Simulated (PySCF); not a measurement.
BCl2H3O2Si, SMILES OB(O)[SiH](Cl)Cl. Geometry optimised at PBE-D3(BJ)/def2-SVP. This is a generated structure with no PubChem entry under its InChIKey; it may be hypothetical. Other conformers were not sampled.

Computed equilibrium geometry at PBE-D3(BJ)/def2-SVP (PySCF confirms it by a frequency run) as bond lengths and angles (one conformer of several):
Atoms: Si1 Cl2 Cl3 B4 O5 O6 H7 H8 H9. Bond lengths (Å): Si1–Cl2 2.113, Si1–Cl3 2.083, Si1–B4 2.035, Si1–H7 1.499, B4–O5 1.366, B4–O6 1.361, O5–H8 0.980, O6–H9 0.978. Bond angles (°): Cl2–Si1–Cl3 108.8, Cl2–Si1–B4 102.6, Cl2–Si1–H7 106.6, Cl3–Si1–B4 111.6, Cl3–Si1–H7 106.9, B4–Si1–H7 119.7, Si1–B4–O5 118.8, Si1–B4–O6 120.0, O5–B4–O6 121.2, B4–O5–H8 111.0, B4–O6–H9 111.4.
Charge 0, spin multiplicity 1.
